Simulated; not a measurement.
Troubleshooting the program: a failed run on the (001) slab of NiO (cut from a parent of space group no. 225; 8 atoms in the cell). The aim is a self-consistent single point with DFT, PBE, plane waves, PAW files.

The input file:

Input for a build of the program from before 0.2:
```yaml
crystal:
  lattice:
    - [2.987332, 0.000000, 0.000000]
    - [-2.987332, 2.987332, 0.000000]
    - [0.000000, 0.000000, 16.270000]
  atoms:
    - { symbol: Ni, position: [0.000000, 0.000000, 0.435771], spin: 2.0 }
    - { symbol: Ni, position: [1.000000, 0.500000, 0.307314], spin: 2.0 }
    - { symbol: Ni, position: [0.000000, 0.000000, 0.692686], spin: 2.0 }
    - { symbol: Ni, position: [1.000000, 0.500000, 0.564229], spin: 2.0 }
    - { symbol: O, position: [1.000000, 0.500000, 0.435771] }
    - { symbol: O, position: [0.000000, 0.000000, 0.307314] }
    - { symbol: O, position: [1.000000, 0.500000, 0.692686] }
    - { symbol: O, position: [0.000000, 0.000000, 0.564229] }
basis:
  ecutwfc: 30
kpoints:
  mp_grid:
    grid: [9, 9, 1]
hamiltonian:
  xc: pbe
  pseudopotentials:
    paw: { folder: ./paw }
    kind: paw
magnetization:
  spin_polarized: true
scf:
  occupations:
    method: gaussian
    width: 0.0073 Ry
output:
  forces: true
  eigenvalues: true
  stress: true
```

The program printed (abridged):

```
Error: inconsistent input (basis.ecutwfc, kpoints): the smallest per-k basis, n_pw = 48 plane waves (k-point 13, counted from 0 among those solved), caps n_bands there and cannot host the net starting moment |Σ_I m_I| = 8.0000 μB: with N_el = 96 the majority spin channel must hold (N_el + |M|)/2 = 52.0000 electrons at no more than one per band — at least 52 bands (48 bands cap the reachable moment at 2·n_bands − N_el = 0.0000 μB); raise basis.ecutwfc until the smallest per-k basis, which caps the automatic band count, holds at least 52 plane waves
```

Task: Read the log: what does the program object to, and what is the fix?

Result: The fault is this: a cutoff meant in Ry typed as a bare number, read as eV; here the program stops on it instead of giving results. To fix it, convert the value to the unit that the key expects. The program stopped before any SCF iteration.

The sound input it was made from differs as follows (other fixes are possible):
```diff
-  ecutwfc: 30
+  ecutwfc: 30.9 Ry
```

With that input, the run converged in 13 iterations: free energy E − TS (on the zero of these files) -25622.0002 eV; Fermi level (on the code's own zero) 4.85 eV; pressure averaged over the cell with its vacuum -3.35 GPa; largest force (vector length) 0.424 eV/Å; size of the cell's spin moment 7.23 μB (DFT, PBE, plane waves, PAW files).

On the sound input: the starting cell has typed, rounded lattice constants, without a prior relaxation at this level. The slab is cut from that crystal, and its faces are unrelaxed. Its lattice was rescaled in the plane by a random factor within 2.5 % of one. The magnetic order is the one reached from the typed start; others were not searched systematically. The program warned that, by what it read of turns of the moments, another magnetic order lies lower.

These are the values that this program gave, and no reference: magnetic slabs can end in a higher state.
